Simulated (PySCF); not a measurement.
Gas-phase reaction: 2 CH3SH + 2 C3H6 (cyclic) ⇌ S2 + 2 C4H10 (n-butane)

Energies from PySCF, thermal terms from the rigid-rotor harmonic-oscillator model, ideal gas at 1 bar. S°(298 K) at PBE0/def2-TZVP differs from the NASA 1993 table for C4H10 (n-butane) (-9 J/mol/K); whether the harmonic model or the table's entry is off was not settled. † marks an energy on the PBE0/def2-TZVP geometry and frequencies; other levels use their own. MP2 freezes the core. 6-31G* has spherical d functions here. Open shells (unrestricted): S2 (multiplicity 3); the rest are closed-shell singlets. B3LYP is the form with VWN-RPA correlation. MP2 isn't extrapolated to the basis-set limit; its ΔH°(298 K) is -208.3 kJ in def2-SVP and -181.0 kJ in def2-TZVPP. The harmonic model lacks anharmonicity and excited electronic states, which grow with temperature; levels with a mode under 35 cm⁻¹ are left out. Internal rotation in CH3SH, C4H10 (n-butane) is treated as a harmonic vibration of one conformer, which makes the entropy rough.

| level | ΔE electronic, kJ | ΔH°(298 K), kJ | ΔS°(298 K), J/K | ΔG°(1800 K), kJ |
|---|---|---|---|---|
| B3LYP/6-31G* | -240 | -214 | -152 | 54 |
| B3LYP/def2-TZVP† | -215 | -190 | -151 | 74 |
| MP2/def2-SVP† | -233 | -208 | -151 | 56 |
| r2SCAN/def2-TZVP† | -227 | -202 | -151 | 62 |
| ωB97X-V/def2-TZVP† | -197 | -173 | -151 | 92 |
ΔH° is lowest at B3LYP/6-31G* and highest at ωB97X-V/def2-TZVP†. No reference value is set beside these.
